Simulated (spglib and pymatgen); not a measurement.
KTl2GaF6 in Fm-3m

```cif
data_F24Ga4K4Tl8
_chemical_formula_sum 'K4 Tl8 Ga4 F24'
_space_group_name_H-M_alt 'Fm-3m'
_space_group_IT_number 225
_space_group_name_Hall '-F 4 2 3'
_cell_length_a 8.94673
_cell_length_b 8.94673
_cell_length_c 8.94673
_cell_angle_alpha 90.000
_cell_angle_beta 90.000
_cell_angle_gamma 90.000
loop_
_atom_site_label
_atom_site_type_symbol
_atom_site_symmetry_multiplicity
_atom_site_Wyckoff_symbol
_atom_site_fract_x
_atom_site_fract_y
_atom_site_fract_z
_atom_site_occupancy
K1 K 4 b 0.50000 0.50000 0.50000 1
Tl1 Tl 8 c 0.25000 0.25000 0.25000 1
Ga1 Ga 4 a 0.00000 0.00000 0.00000 1
F1 F 24 e 0.00000 0.00000 0.21541 1
```

Q: How many optical modes are there at Γ, of which symmetry, and which show in IR and Raman spectra?

A: Point group m-3m, 10 atoms in the primitive cell, 30 modes. Γ = A1g + Eg + T1g + 2T2g + 5T1u + T2u. Acoustic: T1u. IR active: 4T1u. Raman active: A1g + Eg + 2T2g. Silent: T1g + T2u. (Labels as in phonopy's character tables, standard setting.)

Structure: Materials Project mp-1206641, relaxed with DFT. (spglib and pymatgen; tolerance 0.01 Å.)
